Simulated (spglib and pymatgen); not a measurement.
Dy₃Al₂ structure problem

A powder of Dy$_{3}$Al$_{2}$ is tetragonal.

Simulated powder pattern, Cu Kα, λ = 1.54184 Å (kinematic, ideal powder, no thermal factors, no anomalous dispersion; the 18 strongest lines at most, above 1 %, up to 2θ = 90°):

| 2θ (°) | I/Imax (%) |
|---|---|
| 24.29 | 50 |
| 28.02 | 50 |
| 30.87 | 37 |
| 32.08 | 100 |
| 33.94 | 82 |
| 34.63 | 66 |
| 36.64 | 24 |
| 45.66 | 16 |
| 47.73 | 17 |
| 51.90 | 21 |
| 53.18 | 31 |
| 54.26 | 16 |
| 57.54 | 11 |
| 57.93 | 13 |
| 60.29 | 24 |
| 62.76 | 14 |
| 68.09 | 11 |
| 68.19 | 9.5 |

Task: Index the lines and give the lattice centring and cell parameters.

Result: Centring P, a = b = 8.1921 Å, c = 7.6223 Å, α = β = γ = 90.00°. Lines: 24.29° (210), 28.02° (112), 30.87° (220), 32.08° (202), 33.94° (212), 34.63° (310), 36.64° (311), 45.66° (410), 47.73° (004), 51.90° (412), 53.18° (332), 54.26° (214), 57.54° (431)+(501), 57.93° (224), 60.29° (314), 62.76° (512), 68.09° (433)+(503), 68.19° (414). The structure behind the pattern has space group P4₂/mnm (No. 136); the lines alone need not fix it.

Structure: Materials Project mp-571624, relaxed with DFT. Analysis: spglib and pymatgen, 0.01 Å.
